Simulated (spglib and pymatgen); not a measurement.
Space group P6₃/mmc (No. 194); a = b = 5.3485 Å, c = 17.3695 Å, α = β = 90.00°, γ = 120.00°

| atom | site | symmetry | x | y | z |
|---|---|---|---|---|---|
| Hf | 4e | 3m. | 0.0000 | 0.0000 | 0.0949 |
| Hf | 4f | 3m. | 0.6667 | 0.3333 | 0.1564 |
| Mo | 4f | 3m. | 0.3333 | 0.6667 | 0.1235 |
| Mo | 6g | .2/m. | 0.5000 | 0.5000 | 0.5000 |
| Mo | 6h | mm2 | 0.1634 | 0.3269 | 0.2500 |

Question: How many optical modes are there at Γ, of which symmetry, and which show in IR and Raman spectra?

Answer: Point group 6/mmm, 24 atoms in the primitive cell, 72 modes. Γ = 4A1g + A2g + 4B1g + 4E1g + 5E2g + A1u + 6A2u + 2B1u + 6B2u + 8E1u + 7E2u. Acoustic: A2u + E1u. IR active: 5A2u + 7E1u. Raman active: 4A1g + 4E1g + 5E2g. Silent: A2g + 4B1g + A1u + 2B1u + 6B2u + 7E2u. (Labels as in phonopy's character tables, standard setting.)

Question: State what symmetry allows for the dielectric, piezoelectric and elastic tensors.

Answer: 
```
Quantity                                                                                Value
------------------------  -------------------------------------------------------------------
Point group                                                                             6/mmm
Centre of inversion                                                                       yes
Chiral (Sohncke) group                                                                     no
Spontaneous polarisation                                                            forbidden
Dielectric tensor                                       2 independent; non-zero ε11, ε22, ε33
Piezoelectric tensor                                                                 all zero
Elastic tensor            5 independent; non-zero C11, C12, C13, C22, C23, C33, C44, C55, C66
```

(Cartesian frame: a along x, b in the xy plane; Voigt indices.)

The structure is the DFT-relaxed one (GGA, GGA+U or r2SCAN) of Materials Project entry mp-1191083. (spglib and pymatgen; tolerance 0.01 Å.)
